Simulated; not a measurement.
# Optical spectrum of In2O3 (R-3c) with electron-hole interaction

Aim: the lowest excitons of In2O3 (R-3c), their binding, and the absorption edge.

Program: an electronic-structure code. Level of theory: G0W0 and the Bethe-Salpeter equation on PBE, plane waves, PAW. Results are calculated unless marked as measured.

## (1) Starting point

Symmetry: R-3c, No. 167, trigonal system. The conventional cell has a = 5.487 Å, b = 5.487 Å, c = 14.510 Å, α = 90.00°, β = 90.00°, γ = 120.00°. In has 6 O at 2.12 to 2.26 Å nearest. Nearest to O lie 4 In at 2.12 to 2.26 Å. Farther neighbours and most contacts between anions are not listed.

Structure file:

```cif
data_structure
_symmetry_space_group_name_H-M 'P 1'
_symmetry_Int_Tables_number 1
_cell_length_a 5.7818
_cell_length_b 5.7818
_cell_length_c 5.7818
_cell_angle_alpha 56.655
_cell_angle_beta 56.655
_cell_angle_gamma 56.655
_cell_volume 126.11
loop_
_atom_site_label
_atom_site_type_symbol
_atom_site_fract_x
_atom_site_fract_y
_atom_site_fract_z
_atom_site_occupancy
In1 In 0.35731 0.35731 0.35731 1
In2 In 0.14269 0.14269 0.14269 1
In3 In 0.64269 0.64269 0.64269 1
In4 In 0.85731 0.85731 0.85731 1
O5 O 0.54800 0.95200 0.25000 1
O6 O 0.25000 0.54800 0.95200 1
O7 O 0.95200 0.25000 0.54800 1
O8 O 0.45200 0.04800 0.75000 1
O9 O 0.75000 0.45200 0.04800 1
O10 O 0.04800 0.75000 0.45200 1
```

The cell and positions come from the Crystallography Open Database and are kept as given unless a step says otherwise. This is not the form that In2O3 usually takes at ambient conditions. The default PAW set here is soft_2. Its files were made with PBE.

## (2) G0W0 for the gap opening

G0W0 replaces the xc potential by the self-energy, built once from these orbitals. Only a window of levels is corrected, while the sums run over the empty bands that the input names.

This step: G0W0 on PBE, plane waves, PAW.

input.yaml reads:

```yaml
crystal:
  lattice:
    - [2.7435, 1.5839604635, 4.8366666667]
    - [-2.7435, 1.5839604635, 4.8366666667]
    - [0.0, -3.167920927, 4.8366666667]
  atoms:
    - { symbol: In, position: [0.35731, 0.35731, 0.35731] }
    - { symbol: In, position: [0.14269, 0.14269, 0.14269] }
    - { symbol: In, position: [0.64269, 0.64269, 0.64269] }
    - { symbol: In, position: [0.85731, 0.85731, 0.85731] }
    - { symbol: O, position: [0.548, 0.952, 0.25] }
    - { symbol: O, position: [0.25, 0.548, 0.952] }
    - { symbol: O, position: [0.952, 0.25, 0.548] }
    - { symbol: O, position: [0.452, 0.048, 0.75] }
    - { symbol: O, position: [0.75, 0.452, 0.048] }
    - { symbol: O, position: [0.048, 0.75, 0.452] }
kpoints:
  mp_grid: { grid: [4, 4, 4] }
hamiltonian:
  xc: pbe
scf:
  occupations: { method: fixed }
gw:
  n_empty_bands: 526
  ecut_chi: 150.0
  qp_bands: [v3, c3]
  qp_kpoints: band_edges
  screening: { model: contour_deformation }
```

Started as:

```console
$ dft run input.yaml --threads 3 --pin off --max-ram 64512MiB --backend cuda --events-out ev --progress --plain --runs-dir out --devices 1 --max-vram 24GiB  # rebuilt from the run's record
```

Numbers of over 12 decimals in the logs are rounded to 6 here.

What it wrote:

```text
GPUs: using 1 of 1 available (devices: 1).
Engine: dft, x86_64-unknown-linux-gnu
Pseudopotentials: kind: paw
Pseudopotential: In, paw, valence charge 13, recommended cutoff 420 eV (normal), In.paw
Pseudopotential: O, paw, valence charge 6, recommended cutoff 420 eV (normal), O.paw
Functional definition: PBE
  parameter kappa = 0.804
  parameter beta = 0.066725
  exchange = pbe_x(kappa = kappa, mu = beta*pi^2/3)
  correlation = pbe_c(beta = beta)
device memory: the entry about to start is reckoned to put 2.9 GiB on a device that reports 73.4 GiB free (of which the cap on the GPU budget leaves the run 24.0 GiB)
GPU FFT provider: cuFFT
GPU libraries: cuBLAS 13.8.1, cuFFT 12.4.0, cuSOLVER 12.3.2
Crystal: 10 atoms, lattice volume = 126.109 Å³
Basis set: ecut = 420 eV, 2453 PW (Γ)
Bands: 54, of which v1, the nominal top of the filled ones, is band 44 counted from 1 (43 counted from 0)
Symmetry: 12 space group operations
Space group: R-3c (ITA 167), of the structure as read, at distance tolerance 5.0e-5 Å
k-points: 13 of 64
Non-local potential: In, projectors of the file, l = 0: 2, l = 1: 2, l = 2: 2, l = 3: 2
Non-local potential: O, projectors of the file, l = 0: 2, l = 1: 2, l = 2: 1
PAW form: soft (Blöchl's): semilocal exchange-correlation on the pseudo side does not see the compensation charge
PAW one-centre angular grid: In, 590 points (default); XC on 64 Gauss nodes
PAW one-centre angular grid: O, 110 points (default); XC on 64 Gauss nodes
Initial density: superposition of atomic densities (neutral atoms: chi_scale 0, normalization atom), corrected by the library's trained network
[...]
k-point 12: bands = [... 40 lower, 8.8059, 8.8059, 8.8059, 8.8059, 13.4382, 13.4382, 16.2232, 16.2232, ... 6 higher]
--- G₀W₀: contour deformation, 7 samples at zero and on the imaginary axis and 3 off it, 64 q-points, 526 empty bands' worth ---
  eigenvalues of the whole cell's RPA ε∞ on this k-mesh (on a slab, of 1 + 4πα/V) = 4.9244, 5.0702, 5.0702; static W/v taken at q = 0 is 0.199079
  bands read: the sum over 570 bands ends inside a degenerate multiplet in 1 slot, whose members it reads at an even weight; the widest, k=0: bands 570 to 571 (counted from 1) at 1/2 each
  gw.qp_kpoints: band_edges: 13 of 13 stored k-points solved, in 1 pass; an edge of the gap read off the rows below is read off those points alone
    ik  band        ε_KS         Σx   Σc(E_QP)       V_xc       Z   E_QP_lin       E_QP  E_QP is
     0    42      8.7280   -26.5821     4.5645   -21.3427  0.7372     8.0422     8.0532  root
     0    43      8.9541   -27.5722     4.3484   -22.5533  0.7444     8.2736     8.2837  root
     0    44      8.9541   -27.5722     4.3484   -22.5533  0.7444     8.2736     8.2837  root
     0    45     10.2976   -12.3937    -3.3367   -16.1400  0.8165    10.7092    10.7072  root
     0    46     14.6122    -9.2370    -4.4120   -14.2515  0.8087    15.2211    15.2146  root
     0    47     15.3066   -12.9607    -4.6592   -18.5615  0.7891    16.2694    16.2482  root
     1    42      8.6048   -26.9161     4.3532   -21.8703  0.7422     7.9008     7.9121  root
     1    43      8.8252   -26.7090     4.6536   -21.3751  0.7360     8.1337     8.1448  root
[...]
12    44      8.8059   -26.9404     4.5134   -21.7496  0.7389     8.1177     8.1285  root
    12    45     13.4382   -13.2560    -3.6854   -17.6445  0.7903    14.1510    14.1413  root
    12    46     13.4382   -13.2560    -3.6854   -17.6445  0.7903    14.1510    14.1413  root
    12    47     16.2232   -13.2848    -5.0210   -19.3480  0.7705    17.2970    17.2654  root
[key lines of the parts left out:]
SCF converged after 6 iterations
Free energy (F): -25796.294317 eV
Fermi energy:    8.988424 eV
```

Elapsed: 31 s, on 1 × NVIDIA H100 80GB HBM3 (shared by 3 runs) with 3 threads of AMD EPYC 7R13 (Zen 3), shared host; peak memory 2.3 GiB; 54 s of CPU time.

The column dr2 measures how far the density is from self-consistency, as an energy; F and HF (Harris–Foulkes) agree once it is small.

Numbers from this step:

```yaml
bands_summed: 570
rpa_eps_infinity_on_this_mesh_eigenvalues: 4.924, 5.070, 5.070
plane_waves_in_the_screening_matrix: 543
q_points_in_the_mesh: 64
g0w0_gap_on_the_mesh: 2.386 eV
k_of_the_valence_top: 0, 0, 0.25
k_of_the_conduction_bottom: 0, 0, 0
starting_gap_on_the_mesh: 1.309 eV
z_at_the_valence_top: 0.7372
z_at_the_conduction_bottom: 0.8165
least_direct_g0w0_gap_on_the_computed_points: 2.424 eV
```

The gap on the mesh goes from 1.31 eV to 2.39 eV, a correction of +1.08 eV. Between the two edge states, bare exchange in place of the xc potential would open the gap by 9.04 eV, and correlation takes back 7.97 eV.

The least gap on the mesh changes by +1.077 eV; this is taken as a rigid shift (scissors) of the empty bands in the next step.

## (3) The Bethe-Salpeter equation

Light makes an electron and a hole together. The Bethe-Salpeter equation adds their screened attraction and their exchange, in a window of bands around the gap. The screening is rebuilt for this mesh, statically, with 204 empty bands and 150 eV, which need not match the G0W0 run that gave the shift.

This step: Bethe-Salpeter equation with static RPA screening on PBE, plane waves, PAW.

input.yaml: that of step 2 with these lines changed.

```diff
@@ -23,6 +23,14 @@
 gw:
-  n_empty_bands: 526
-  ecut_chi: 150.0
-  qp_bands: [v3, c3]
-  qp_kpoints: band_edges
-  screening: { model: contour_deformation }
+  n_empty_bands: 204
+  ecut_chi: 150
+  qp_bands: [v1, c1]
+  qp_kpoints: []
+  bse:
+    transition_bands: [v18, c4]
+    qp_source: scissors
+    spin: both
+    broadening: 0.15
+    e_max: 8
+    de: 0.05
+    n_excitons: 12
+    scissors: 1.077
```

What it wrote:

```text
GPUs: using 1 of 1 available (devices: 1).
[...]
GPU FFT provider: cuFFT
GPU libraries: cuBLAS 13.8.1, cuFFT 12.4.0, cuSOLVER 12.3.2
Crystal: 10 atoms, lattice volume = 126.109 Å³
Basis set: ecut = 420 eV, 2453 PW (Γ)
Bands: 54, of which v1, the nominal top of the filled ones, is band 44 counted from 1 (43 counted from 0)
[... 1 set-up line left out ...]
[...]
k-points: 13 of 64
[...]
GPU buffer pool allocated for 64000 grid points (all kernels)
[...]
SCF iter   1: F=—  HF=-25796.293230 eV  |F-HF|=—  |Δ(HF+E_count)|=         —  Δρ=9.54e-4  dr2=3.77e-4  ethr=1.77e-3  ⟨swp⟩=4.9  Hψ=2472  notcnv=0  defer=99
[...]
SCF iter   6: F=-25796.294317 eV  HF=-25796.294317 eV  |F-HF|=6.98e-9  |Δ(HF+E_count)|=   1.27e-7  Δρ=3.42e-6  dr2=1.39e-8  ethr=1.14e-10  ⟨swp⟩=8.7  Hψ=2439  notcnv=0
SCF 1 converged in 6 iterations: F = -25796.294317 eV  dr2 = 1.39e-8
[...]
NSCF: frozen V_eff on 13 k-points
[...]
G₀W₀ screening: q 1/13
[... further progress lines ...]
BSE kernel: spin channel 1/2
BSE solve: spin channel 1/2
BSE kernel: spin channel 2/2
BSE solve: spin channel 2/2
[...]
SCF converged after 6 iterations
Free energy (F): -25796.294317 eV
[...]
Internal energy: -25796.294317 eV  (E = F + TS)
E sigma→0 (E₀):  -25796.294317 eV
Fermi energy:    8.988424 eV
[...]
--- Band table (eV; the first three rows and the last of 13) ---
  k-point 0: bands = [... 40 lower, 8.7280, 8.7280, 8.9541, 8.9541, 10.2976, 14.6122, 15.3066, 16.3633, ... 6 higher]
  k-point 1: bands = [... 40 lower, 8.5901, 8.6048, 8.8252, 8.9884, 11.8766, 15.0372, 15.1239, 15.7523, ... 6 higher]
  k-point 2: bands = [... 40 lower, 8.2434, 8.2434, 8.9324, 8.9324, 13.9921, 13.9921, 14.9342, 14.9342, ... 6 higher]
  k-point 12: bands = [... 40 lower, 8.8059, 8.8059, 8.8059, 8.8059, 13.4382, 13.4382, 16.2232, 16.2232, ... 6 higher]
--- G₀W₀: static screening alone, 64 q-points, 204 empty bands' worth ---
[...]
no quasiparticle row is asked (gw.qp_kpoints: []): no self-energy is formed
--- BSE, the full Hamiltonian: transition bands 27..48 (1-based), QP source scissors Δ = 1.0770 eV, η = 0.1500 eV ---
  direct gap over the transition bands E_g = 2.4205 eV
  independent-particle ε₂ (isotropic): the first peak in photon energy that reaches 0.5 of the largest value on the photon grid stands at 4.5000 eV
  singlet: D = 4608 transitions (at most N_k N_v N_c = 64·18·4), matrices of 28.31 MB by symmetry, their asymmetry as assembled 3.48e-13
    solver: dense (4608 poles)
    ε₂ (isotropic): the first peak in photon energy that reaches 0.5 of the largest value on the photon grid stands at 2.5000 eV
    lowest excitons Ω (binding E_g − Ω): Ω1 = 2.0619 eV (0.3586 eV) Ω2 = 2.0619 eV (0.3586 eV) Ω3 = 2.2872 eV (0.1333 eV)
  triplet (exchange-off; dark — its exciton energies are the physical product): D = 4608 transitions (at most N_k N_v N_c = 64·18·4), matrices of 28.31 MB by symmetry, their asymmetry as assembled 3.48e-13
    solver: dense (4608 poles)
[...]
```

Elapsed: 22 s, on 1 × NVIDIA H100 80GB HBM3 (shared by 3 runs) with 3 threads; peak memory 2 GiB.

Numbers from this step:

* RPA ε∞ on this mesh (eigenvalues): 4.913, 5.058, 5.058
* lowest singlet exciton: 2.062 eV
* binding of the lowest state below the direct gap: 0.3586 eV
* first strong exciton (over a fiftieth of the strongest listed): 2.287 eV
* direct gap of the transition levels: 2.421 eV
* transitions in the window: 4608
* lowest triplet exciton: 2.053 eV
* triplet binding: 0.3680 eV

The binding is 0.88 times the screened Coulomb term of one mesh cell (0.41 eV), so it is not shown settled.

The lowest singlet stands at 2.062 eV, 0.359 eV under the least direct gap on its mesh.

Singlet. Lines of the exciton spectrum (strongest = 100):

```tsv
position (eV)	lines merged	label	weight, relative
2.062	2	binding 0.359 eV	0.0
2.287	2	binding 0.133 eV	27
2.393	2	binding 0.028 eV	0.0
2.493	1	0.072 eV above the gap	67
2.791	2	0.370 eV above the gap	100
3.453	2	1.032 eV above the gap	0.0
3.470	1	1.049 eV above the gap	0.5
```

Labels count from the least direct gap. A state built on deeper or higher bands can be bound though it lies near or above that gap.

The ε₂ has structure finer than the step of the table below, so its rows give means over 0.25 eV, whole bins alone (the curve runs from 0 to 8 eV). Peaks (eV: height): BSE xx=yy 2.800: 3.73, 3.800: 3.26, 6.650: 4.20; BSE zz 2.500: 4.77, 4.050: 4.45, 5.500: 3.73, 6.400: 4.15; no interaction, no local fields xx=yy 3.150: 2.58, 4.200: 2.24, 6.000: 2.83, 7.150: 4.32; no interaction, no local fields zz 2.850: 3.60, 4.500: 3.30, 6.150: 3.25, 7.000: 4.21.

Lorentzian half-width 0.15 eV; transition window only. Limits: finite bands, cutoff and mesh; no spin-orbit coupling; exciton not shown settled in the k mesh. ε₂ against photon energy; means over each step:

```tsv
photon energy (eV)	BSE xx=yy	BSE zz	no interaction, no local fields xx=yy	no interaction, no local fields zz
0.25	0.0107	0.0116	0.00598	0.00648
0.50	0.0223	0.0243	0.0123	0.0134
0.75	0.0358	0.0394	0.0193	0.0212
1.00	0.0529	0.0592	0.0276	0.0307
1.25	0.0768	0.0880	0.0380	0.0431
1.50	0.115	0.136	0.0522	0.0606
1.75	0.190	0.230	0.0739	0.0884
2.00	0.417	0.479	0.113	0.139
2.25	1.10	1.56	0.208	0.256
2.50	1.31	3.93	0.580	0.659
2.75	3.03	1.52	0.878	2.47
3.00	1.66	0.665	1.53	2.01
3.25	0.911	0.765	1.83	0.610
3.50	1.74	1.89	0.667	0.420
3.75	3.09	2.42	0.668	0.692
4.00	2.98	3.86	1.48	1.31
4.25	2.68	2.47	2.10	1.64
4.50	2.22	1.78	2.10	2.85
4.75	2.46	1.57	1.84	1.64
5.00	2.70	1.93	1.67	1.88
5.25	3.16	2.11	1.92	1.38
5.50	3.20	3.40	1.92	1.48
5.75	3.18	2.84	2.29	1.60
6.00	3.37	2.27	2.74	2.55
6.25	3.81	3.30	2.60	2.84
6.50	3.91	3.43	2.48	2.03
6.75	3.92	2.20	3.35	2.97
7.00	3.56	2.31	3.95	4.04
7.25	3.14	2.31	4.22	2.97
7.50	2.62	1.90	4.07	3.14
7.75	2.01	1.57	3.77	3.11
```

## (4) Results

```yaml
direct_gap_of_the_transition_levels: 2.421 eV
lowest_singlet_exciton: 2.062 eV (not shown settled in the k mesh)
binding_of_the_lowest_state_below_the_direct_gap: 0.359 eV (not shown settled in the k mesh)
first_strong_exciton_over_a_fiftieth_of_the_strongest_listed: 2.287 eV (not shown settled in the k mesh)
lowest_triplet_exciton: 2.053 eV (not shown settled in the k mesh)
bse_settings: 4×4×4 mesh, bands v18 to c4, scissors 1.077 eV, screening to 150 eV, broadening 0.15 eV
known_limits: not at the basis limit; no spin-orbit coupling
```

In words: The lowest singlet lies at 2.062 eV, 0.359 eV below the direct gap of 2.421 eV; it is dark (under 2 % of the strongest listed), and the first strong state is at 2.287 eV. The lowest triplet lies 9 meV below the lowest singlet, which need not be its partner. Averaged over the axes and within the window, the tallest peak of ε₂ lies at 7.0 eV without the electron-hole interaction and at 6.4 eV with it (not always the same feature), and its height goes from 4.2 to 3.9; the share of the area under ε₂ that lies below the direct gap goes from 1 % (broadening alone) to 4 %. One cell of this mesh carries a screened Coulomb term of about 0.41 eV (Madelung constant of a cube times e² over ε∞ and the supercell's size, a rough estimate for this lattice), and the binding is 0.88 times that, so much of it may be the mesh's own, and it is not shown settled. A rigid shift treats all transitions alike. In the G0W0 table the openings from the upper filled bands to the empty bands at the same k run from +1.08 to +1.72 eV (median +1.50), where the shift is +1.08 eV, so peaks stand off by such differences. Screening is static and electronic alone, with no phonons, and the spectrum holds only transitions inside the band window. The many-body steps are scalar-relativistic: spin-orbit coupling is not in them.

[Paths, hosts, dates, memory and timing lines, banners, echoed tables and standing remarks are left out of the program output.]

[Logs are printed without paths, hosts, clocks, repeated set-up lines and the standing remarks that a program may print on its own settings, such as how far it seeks lower states.]

[Runs of the session that timed out or met a known fault of the program may be left out.]

[Cells called generated may have been cut or substituted from an entry of the Crystallography Open Database or the Materials Project.]

[Hosts, paths, dates, database ids (printed as entryN), source tags and the programs' standing remarks are cut or masked in the printed files.]
